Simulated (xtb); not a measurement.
Input file for xtb: GFN2-xTB on LiB+, 2S+1 = 2, a spin state set in the input, which need not be the lowest, a point of a bond scan (R = 2.338 Å). Charge +1.

```
$ xtb mol.xyz --gfn 2 --sp --chrg 1 --uhf 1
2

Li     0.00000000     0.00000000     0.00000000
B      0.00000000     0.00000000     2.33838000
```

Output:

```
[...]
           -------------------------------------------------
          |                Calculation Setup                |
           -------------------------------------------------



           -------------------------------------------------
          |                 G F N 2 - x T B                 |
           -------------------------------------------------

        Reference                      10.1021/acs.jctc.8b01176
      * Hamiltonian:
        H0-scaling (s, p, d)           1.850000    2.230000    2.230000
        zeta-weighting                 0.500000
      * Dispersion:
        s8                             2.700000
        a1                             0.520000
        a2                             5.000000
        s9                             5.000000
      * Repulsion:
        kExp                           1.500000    1.000000
        rExp                           1.000000
      * Coulomb:
        alpha                          2.000000
        third order                    shell-resolved
        anisotropic                    true
        a3                             3.000000
        a5                             4.000000
        cn-shift                       1.200000
        cn-exp                         4.000000
        max-rad                        5.000000


          ...................................................
          :                      SETUP                      :
          :.................................................:
          :  # basis functions                   8          :
          :  # atomic orbitals                   8          :
          :  # shells                            4          :
          :  # electrons                         3          :
          :  max. iterations                   250          :
          :  Hamiltonian                  GFN2-xTB          :
          :  restarted?                      false          :
          :  GBSA solvation                  false          :
          :  PC potential                    false          :
          :  electronic temp.          300.0000000     K    :
          :  accuracy                    1.0000000          :
          :  -> integral cutoff          0.2500000E+02      :
          :  -> integral neglect         0.1000000E-07      :
          :  -> SCF convergence          0.1000000E-05 Eh   :
          :  -> wf. convergence          0.1000000E-03 e    :
          :  Broyden damping             0.4000000          :
          :  net charge                          1          :
          :  unpaired electrons                  1          :
          ...................................................

 iter      E             dE          RMSdq      gap      omega  full diag
   1     -0.7602106 -0.760211E+00  0.368E+01    0.22       0.0  T
   2     -0.8419667 -0.817560E-01  0.946E+00    0.10       1.0  T
   3     -0.8460342 -0.406755E-02  0.896E+00    0.14       1.0  T
   4     -0.8445628  0.147138E-02  0.140E+00    0.19       1.0  T
   5     -0.8452548 -0.691976E-03  0.152E+00    0.17       1.0  T
   6     -0.8435991  0.165568E-02  0.333E+00    0.14       1.0  T
   7     -0.8461236 -0.252445E-02  0.308E-01    0.18       1.0  T
   8     -0.8461407 -0.171717E-04  0.108E-01    0.19       1.0  T
   9     -0.8461422 -0.145221E-05  0.198E-02    0.19       3.6  T
  10     -0.8461422 -0.504076E-07  0.527E-03    0.19      13.4  T
  11     -0.8461422 -0.111243E-08  0.184E-03    0.19      38.4  T
  12     -0.8461422 -0.377736E-09  0.988E-05    0.19     715.6  T
  13     -0.8461422 -0.292666E-11  0.339E-05    0.19    2083.4  T

   *** convergence criteria satisfied after 13 iterations ***

         #    Occupation            Energy/Eh            Energy/eV
      -------------------------------------------------------------
         1        2.0000           -0.6611420             -17.9906
         2        0.9630           -0.6162362             -16.7686 (HOMO)
         3        0.0185           -0.6093670             -16.5817 (LUMO)
         4        0.0185           -0.6093670             -16.5817
         5                         -0.4369867             -11.8910
         6                         -0.3042887              -8.2801
         7                         -0.3042887              -8.2801
         8                         -0.0376601              -1.0248
      -------------------------------------------------------------
                  HL-Gap            0.0068692 Eh            0.1869 eV
             Fermi-level           -0.6259149 Eh          -17.0320 eV

 SCC (total)                   0 d,  0 h,  0 min,  0.001 sec
 SCC setup                      ...        0 min,  0.000 sec (  5.581%)
 Dispersion                     ...        0 min,  0.000 sec (  1.571%)
 classical contributions        ...        0 min,  0.000 sec (  0.997%)
 integral evaluation            ...        0 min,  0.000 sec (  8.855%)
 iterations                     ...        0 min,  0.001 sec ( 68.718%)
 molecular gradient             ...        0 min,  0.000 sec ( 10.213%)
 printout                       ...        0 min,  0.000 sec (  3.437%)

         :::::::::::::::::::::::::::::::::::::::::::::::::::::
         ::                     SUMMARY                     ::
         :::::::::::::::::::::::::::::::::::::::::::::::::::::
         :: total energy              -0.844988867920 Eh    ::
         :: gradient norm              0.001219373014 Eh/a0 ::
         :: HOMO-LUMO gap              0.186921255792 eV    ::
         ::.................................................::
         :: SCC energy                -0.846142249891 Eh    ::
         :: -> isotropic ES            0.147842580871 Eh    ::
         :: -> anisotropic ES         -0.004365170292 Eh    ::
         :: -> anisotropic XC         -0.005165841827 Eh    ::
         :: -> dispersion             -0.000244144091 Eh    ::
         :: repulsion energy           0.001153381971 Eh    ::
         :: add. restraining           0.000000000000 Eh    ::
         :: total charge               1.000000000000 e     ::
         :::::::::::::::::::::::::::::::::::::::::::::::::::::

           -------------------------------------------------
          |                Property Printout                |
           -------------------------------------------------

    * Orbital Energies and Occupations

         #    Occupation            Energy/Eh            Energy/eV
      -------------------------------------------------------------
         1        2.0000           -0.6611420             -17.9906
         2        0.9630           -0.6162362             -16.7686 (HOMO)
         3        0.0185           -0.6093670             -16.5817 (LUMO)
         4        0.0185           -0.6093670             -16.5817
         5                         -0.4369867             -11.8910
         6                         -0.3042887              -8.2801
         7                         -0.3042887              -8.2801
         8                         -0.0376601              -1.0248
      -------------------------------------------------------------
                  HL-Gap            0.0068692 Eh            0.1869 eV
             Fermi-level           -0.6259149 Eh          -17.0320 eV

     #   Z          covCN         q      C6AA      α(0)
     1   3 Li       0.731     0.657    42.669    21.346
     2   5 B        0.731     0.343    52.465    15.246

 Mol. C6AA /au·bohr⁶  :        177.051066
 Mol. C8AA /au·bohr⁸  :       9812.169514
 Mol. α(0) /au        :         36.591718


Wiberg/Mayer (AO) data.
largest (>0.10) Wiberg bond orders for each atom

 ---------------------------------------------------------------------------
     #   Z sym  total        # sym  WBO       # sym  WBO       # sym  WBO
Note: The following floating-point exceptions are signalling: IEEE_DENORMAL
normal termination of xtb
 ---------------------------------------------------------------------------
     1   3 Li   0.572 --     2 B    0.572
     2   5 B    0.572 --     1 Li   0.572
 ---------------------------------------------------------------------------

Topologies differ in total number of bonds
Writing topology from bond orders to xtbtopo.mol

molecular dipole:
                 x           y           z       tot (Debye)
 q only:        0.000       0.000       1.517
   full:       -0.000      -0.000       0.993       2.523
molecular quadrupole (traceless):
                xx          xy          yy          xz          yz          zz
 q only:       -3.352       0.000      -3.352       0.000       0.000       6.703
  q+dip:       -5.179       0.000      -5.179      -0.000      -0.000      10.358
   full:       -3.079      -0.000      -3.079      -0.000      -0.000       6.157


           -------------------------------------------------
          | TOTAL ENERGY               -0.844988867920 Eh   |
          | GRADIENT NORM               0.001219373014 Eh/α |
          | HOMO-LUMO GAP               0.186921255792 eV   |
           -------------------------------------------------

------------------------------------------------------------------------
------------------------------------------------------------------------
 total:
 SCF:
```

The run finished.

Cost: around 0.020 core-seconds (rough).
